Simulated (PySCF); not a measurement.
C$_{3}$H$_{9}$BFNS (SMILES CSB(F)N(C)C), singlet, at a GFN2-xTB geometry; CASSCF(10,9)/STO-3G (PySCF).

PySCF was given this input:
```python
from pyscf import gto, scf, mcscf
import numpy

mol = gto.Mole()
mol.atom = '''
    B    -0.365246   -0.033816    0.616932
    F    -0.750085   -0.171033    1.892763
    N     0.593721    0.932811    0.329798
    C     1.312237    1.630072    1.380777
    C     0.950618    1.414772   -0.987292
    H     2.389068    1.499460    1.243439
    H     1.082782    2.698493    1.351566
    H     1.025708    1.232989    2.350001
    H     0.913976    2.507133   -0.993628
    H     1.964106    1.104307   -1.259977
    H     0.246989    1.044559   -1.726623
    S    -1.182991   -1.149258   -0.582800
    C     0.156930   -1.607314   -1.750883
    H     0.052395   -1.051908   -2.677763
    H     0.031623   -2.666967   -1.948735
    H     1.123457   -1.426423   -1.297197
'''
mol.basis = 'sto-3g'
mol.charge = 0
mol.spin = 0
mol.verbose = 4
mol.build()

mf = scf.RHF(mol)
mf.kernel()
mc = mcscf.CASSCF(mf, 9, 10)
mc.fix_spin_(ss=0.0)
mc.kernel()
occ = numpy.linalg.eigvalsh(mc.fcisolver.make_rdm1(mc.ci, mc.ncas, mc.nelecas))[::-1]
ss = mc.fcisolver.spin_square(mc.ci, mc.ncas, mc.nelecas)[0]
print('natural occupations', occ.round(4), ' <S^2>', round(ss, 4))
```

Problem. What does PySCF print? Leave out banner, timings and long lists.

Solution. 
```
PySCF version 2.14.0

[INPUT] verbose = 4
[INPUT] num. atoms = 16
[INPUT] num. electrons = 64
[INPUT] charge = 0
[INPUT] spin (= nelec alpha-beta = 2S) = 0
[INPUT] symmetry False subgroup None
[INPUT] Mole.unit = angstrom
[INPUT] Symbol           X                Y                Z      unit          X                Y                Z       unit  Magmom
[...]
nuclear repulsion = 375.727423877384
number of shells = 32
number of NR pGTOs = 144
number of NR cGTOs = 48
basis = sto-3g
ecp = {}

******** <class 'pyscf.scf.hf.RHF'> ********
method = RHF
initial guess = minao
damping factor = 0
level_shift factor = 0
DIIS = <class 'pyscf.scf.diis.CDIIS'>
diis_start_cycle = 1
diis_space = 8
diis_damp = 0
SCF conv_tol = 1e-09
SCF conv_tol_grad = None
SCF max_cycles = 50
direct_scf = True
direct_scf_tol = 1e-13
Set gradient conv threshold to 3.16228e-05
Initial guess from minao.
init E= -687.810694237048
[...]
cycle= 1 E= -686.814311916365  delta_E= 0.996  |g|= 0.492  |ddm|= 4.81
[...]
cycle= 2 E= -686.91468963803  delta_E= -0.1  |g|= 0.135  |ddm|= 0.905
[...]
cycle= 3 E= -686.921013765456  delta_E= -0.00632  |g|= 0.0309  |ddm|= 0.205
[...]
cycle= 4 E= -686.921551452939  delta_E= -0.000538  |g|= 0.00436  |ddm|= 0.0729
[...]
cycle= 5 E= -686.921563328559  delta_E= -1.19e-05  |g|= 0.00152  |ddm|= 0.00983
[...]
cycle= 6 E= -686.921564843308  delta_E= -1.51e-06  |g|= 0.00042  |ddm|= 0.00352
[...]
cycle= 7 E= -686.921564971567  delta_E= -1.28e-07  |g|= 8.68e-05  |ddm|= 0.00115
[...]
cycle= 8 E= -686.921564976561  delta_E= -4.99e-09  |g|= 2.02e-05  |ddm|= 0.000204
[...]
cycle= 9 E= -686.921564976898  delta_E= -3.37e-10  |g|= 3.88e-06  |ddm|= 5.96e-05
[...]
Extra cycle  E= -686.921564976909  delta_E= -1.09e-11  |g|= 1.59e-06  |ddm|= 8.21e-06
converged SCF energy = -686.921564976909

******** <class 'pyscf.mcscf.mc1step.CASSCF'> ********
CAS (5e+5e, 9o), ncore = 27, nvir = 12
max_cycle_macro = 50
max_cycle_micro = 4
conv_tol = 1e-07
conv_tol_grad = None
orbital rotation max_stepsize = 0.02
orbital rotation threshold for CI restart = 0.01
augmented hessian ah_max_cycle = 30
augmented hessian ah_conv_tol = 1e-12
augmented hessian ah_linear dependence = 1e-14
augmented hessian ah_level shift = 1e-08
augmented hessian ah_start_tol = 2.5
augmented hessian ah_start_cycle = 3
augmented hessian ah_grad_trust_region = 3
kf_trust_region = 3
kf_interval = 4
ci_response_space = 4
ci_grad_trust_region = 3
with_dep4 0
natorb = False
canonicalization = True
sorting_mo_energy = False
[...]
CASCI E = -686.946313411551  S^2 = 0.0000000
[...]
               |grad[o]|=0.0151  |grad[c]|=0.00554  |ddm|=0.00453  |maxRot[o]|=0.0958
macro iter   6 ( 21 JK    4 micro), CASSCF E = -686.979844974555  dE = -1.22433984e-03  S^2 = 0.0000000
               |grad[o]|=0.0144  |grad[c]|=0.0136  |ddm|=0.00621  |maxRot[o]|=0.115
macro iter   7 (  7 JK    2 micro), CASSCF E = -686.982914180313  dE = -3.06920576e-03  S^2 = 0.0000000
               |grad[o]|=0.0135  |grad[c]|=0.0227  |ddm|=0.00993  |maxRot[o]|=0.0515
macro iter   8 (  7 JK    2 micro), CASSCF E = -686.985939745195  dE = -3.02556488e-03  S^2 = 0.0000000
               |grad[o]|=0.0125  |grad[c]|=0.022  |ddm|=0.014  |maxRot[o]|=0.0601
macro iter   9 (  7 JK    2 micro), CASSCF E = -686.988448564057  dE = -2.50881886e-03  S^2 = 0.0000000
               |grad[o]|=0.0109  |grad[c]|=0.0141  |ddm|=0.0164  |maxRot[o]|=0.0646
macro iter  10 (  7 JK    2 micro), CASSCF E = -686.990067034830  dE = -1.61847077e-03  S^2 = 0.0000000
               |grad[o]|=0.00851  |grad[c]|=0.00312  |ddm|=0.0126  |maxRot[o]|=0.0673
macro iter  11 (  7 JK    2 micro), CASSCF E = -686.990942336551  dE = -8.75301720e-04  S^2 = 0.0000000
               |grad[o]|=0.00589  |grad[c]|=0.00415  |ddm|=0.00755  |maxRot[o]|=0.0686
macro iter  12 (  7 JK    2 micro), CASSCF E = -686.991296089503  dE = -3.53752952e-04  S^2 = 0.0000000
               |grad[o]|=0.00334  |grad[c]|=0.0058  |ddm|=0.00345  |maxRot[o]|=0.0692
macro iter  13 (  4 JK    1 micro), CASSCF E = -686.991327664313  dE = -3.15748099e-05  S^2 = 0.0000000
               |grad[o]|=0.000979  |grad[c]|=0.00193  |ddm|=0.000456  |maxRot[o]|=0.0321
macro iter  14 (  3 JK    1 micro), CASSCF E = -686.991327995417  dE = -3.31104047e-07  S^2 = 0.0000000
               |grad[o]|=0.000127  |grad[c]|=0.000233  |ddm|=8.12e-05  |maxRot[o]|=0.00529
macro iter  15 (  3 JK    1 micro), CASSCF E = -686.991328005063  dE = -9.64644187e-09  S^2 = 0.0000000
               |grad[o]|=2.86e-05  |grad[c]|=4.31e-05  |ddm|=    0  |maxRot[o]|=0.000896
1-step CASSCF converged in  15 macro (174 JK  39 micro) steps
CASSCF canonicalization
Density matrix diagonal elements [1.98422818 1.96744927 1.97423152 1.97342732 1.99227288 0.03683217
 0.03235776 0.02516192 0.01403898]
CASSCF energy = -686.991328005063
CASCI E = -686.991328005063  E(CI) = -19.5031672365751  S^2 = 0.0000000
natural occupations [1.9928 1.9851 1.9771 1.9761 1.9657 0.0361 0.0285 0.025  0.0137]  <S^2> 0.0
```
